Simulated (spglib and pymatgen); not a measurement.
Simulated powder pattern, Cu Kα1, λ = 1.54056 Å (kinematic, ideal powder, no thermal factors, no anomalous dispersion; the 14 strongest lines at most, above 1 %, up to 2θ = 90°):

```
2θ (°)  I/Imax (%)
------  ----------
17.93          7.3
25.46          6.6
31.31          100
36.31           51
40.78          4.0
44.87          3.1
52.29           37
55.73          2.1
62.22           44
65.33           13
71.31          1.7
77.10          6.0
85.55           19
88.33           18
```

Problem. Which structure gives this pattern?
A) Mg3Tl, Pm-3m (No. 221), a = b = c = 4.4731 Å, α = β = γ = 90.00°
B) SrAl2, P4/nmm, origin choice 1 (No. 129), a = b = 4.4655 Å, c = 7.9013 Å, α = β = γ = 90.00°
C) Tl3Bi, Pm-3m (No. 221), a = b = c = 4.9858 Å, α = β = γ = 90.00°
D) SrTl3, Pm-3m (No. 221), a = b = c = 4.9442 Å, α = β = γ = 90.00°

Solution. D, SrTl3, Pm-3m (No. 221), a = b = c = 4.9442 Å, α = β = γ = 90.00°

Other candidates: Tl3Bi, DFT-relaxed, Materials Project mp-1187502; Mg3Tl, DFT-relaxed, Materials Project mp-1185786; SrAl2, DFT-relaxed, Materials Project mp-1071777.

Coordinates from mp-1206636 of the Materials Project (computed, not measured). (spglib and pymatgen; tolerance 0.01 Å.)
